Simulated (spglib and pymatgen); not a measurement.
Ba2LuCu3O7 in Pmmm

Space group Pmmm (No. 47); a = 3.8189 Å, b = 3.8985 Å, c = 11.8019 Å, α = 90.00°, β = 90.00°, γ = 90.00°

```tsv
atom	site	symmetry	x	y	z
Ba	2t	mm2	0.5000	0.5000	0.1821
Lu	1h	mmm	0.5000	0.5000	0.5000
Cu	2q	mm2	0.0000	0.0000	0.3582
Cu	1a	mmm	0.0000	0.0000	0.0000
O	1e	mmm	0.0000	0.5000	0.0000
O	2r	mm2	0.0000	0.5000	0.3836
O	2s	mm2	0.5000	0.0000	0.3842
O	2q	mm2	0.0000	0.0000	0.1600
```

All Cu atoms are moved by 0.15 Å along [001], the rest is kept.

### Question
Which space group has the crystal after this change?

### Answer
Orthorhombic, point group mm2 (order 4, from 8), Pearson symbol oP13. Sites in one of the equivalent settings:

Space group Pmm2 (No. 25); a = 3.8189 Å, b = 3.8985 Å, c = 11.8019 Å, α = 90.00°, β = 90.00°, γ = 90.00°

```json
[
 {"atom": "Ba", "site": "1d", "symmetry": "mm2", "x": "0.5000", "y": "0.5000", "z": "0.1821"},
 {"atom": "Ba", "site": "1d", "symmetry": "mm2", "x": "0.5000", "y": "0.5000", "z": "0.8179"},
 {"atom": "Lu", "site": "1d", "symmetry": "mm2", "x": "0.5000", "y": "0.5000", "z": "0.5000"},
 {"atom": "Cu", "site": "1a", "symmetry": "mm2", "x": "0.0000", "y": "0.0000", "z": "0.3709"},
 {"atom": "Cu", "site": "1a", "symmetry": "mm2", "x": "0.0000", "y": "0.0000", "z": "0.6545"},
 {"atom": "Cu", "site": "1a", "symmetry": "mm2", "x": "0.0000", "y": "0.0000", "z": "0.0127"},
 {"atom": "O", "site": "1b", "symmetry": "mm2", "x": "0.0000", "y": "0.5000", "z": "0.0000"},
 {"atom": "O", "site": "1b", "symmetry": "mm2", "x": "0.0000", "y": "0.5000", "z": "0.3836"},
 {"atom": "O", "site": "1b", "symmetry": "mm2", "x": "0.0000", "y": "0.5000", "z": "0.6164"},
 {"atom": "O", "site": "1c", "symmetry": "mm2", "x": "0.5000", "y": "0.0000", "z": "0.3842"},
 {"atom": "O", "site": "1c", "symmetry": "mm2", "x": "0.5000", "y": "0.0000", "z": "0.6158"},
 {"atom": "O", "site": "1a", "symmetry": "mm2", "x": "0.0000", "y": "0.0000", "z": "0.1600"},
 {"atom": "O", "site": "1a", "symmetry": "mm2", "x": "0.0000", "y": "0.0000", "z": "0.8400"}
]
```

Structure: Materials Project mp-20324, relaxed with DFT. (spglib and pymatgen; tolerance 0.01 Å.)
